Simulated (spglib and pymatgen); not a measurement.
## Na$_{3}$WO$_{4}$F: one structure

Data:

```
CELL_PARAMETERS angstrom
      5.71498     0.00000     0.00000
      0.00000     7.65141     0.00000
      0.00000     0.00000    13.08384
ATOMIC_POSITIONS crystal
  Na 0.77472 0.45834 0.81978
  Na 0.22528 0.54166 0.18022
  Na 0.72528 0.54166 0.31978
  Na 0.27472 0.45834 0.68022
  Na 0.27472 0.04166 0.68022
  Na 0.72528 0.95834 0.31978
  Na 0.22528 0.95834 0.18022
  Na 0.77472 0.04166 0.81978
  Na 0.27640 0.75000 0.39231
  Na 0.72360 0.25000 0.60769
  Na 0.22360 0.25000 0.89231
  Na 0.77640 0.75000 0.10769
  W  0.28840 0.75000 0.91571
  W  0.71160 0.25000 0.08429
  W  0.21160 0.25000 0.41571
  W  0.78840 0.75000 0.58429
  O  0.31368 0.44355 0.34877
  O  0.68632 0.55645 0.65123
  O  0.18632 0.55645 0.84877
  O  0.81368 0.44355 0.15123
  O  0.81368 0.05645 0.15123
  O  0.18632 0.94355 0.84877
  O  0.68632 0.94355 0.65123
  O  0.31368 0.05645 0.34877
  O  0.67359 0.75000 0.45496
  O  0.32641 0.25000 0.54504
  O  0.82641 0.25000 0.95496
  O  0.17359 0.75000 0.04504
  O  0.89246 0.25000 0.42063
  O  0.10754 0.75000 0.57937
  O  0.60754 0.75000 0.92063
  O  0.39246 0.25000 0.07937
  F  0.00254 0.25000 0.73041
  F  0.99746 0.75000 0.26959
  F  0.49746 0.75000 0.23041
  F  0.50254 0.25000 0.76959
```

Question: What is the symmetry of this crystal? Give space group, standard cell and sites.

Answer: Orthorhombic, point group mmm, Pearson symbol oP36; the primitive cell holds 36 atoms. Sites, in one of the equivalent choices of origin:

Space group Pnma (No. 62); a = 5.715 Å, b = 7.651 Å, c = 13.084 Å, α = 90.00°, β = 90.00°, γ = 90.00°

```json
[
 {"atom": "Na", "site": "8d", "symmetry": "1", "x": "0.2253", "y": "0.5417", "z": "0.1802"},
 {"atom": "Na", "site": "4c", "symmetry": ".m.", "x": "0.2236", "y": "0.2500", "z": "0.8923"},
 {"atom": "W", "site": "4c", "symmetry": ".m.", "x": "0.2116", "y": "0.2500", "z": "0.4157"},
 {"atom": "O", "site": "8d", "symmetry": "1", "x": "0.3137", "y": "0.0565", "z": "0.3488"},
 {"atom": "O", "site": "4c", "symmetry": ".m.", "x": "0.1736", "y": "0.7500", "z": "0.0450"},
 {"atom": "O", "site": "4c", "symmetry": ".m.", "x": "0.3925", "y": "0.2500", "z": "0.0794"},
 {"atom": "F", "site": "4c", "symmetry": ".m.", "x": "0.0025", "y": "0.2500", "z": "0.7304"}
]
```

Structure: Materials Project mp-555842, relaxed with DFT. Worked out with spglib and pymatgen to 0.01 Å.
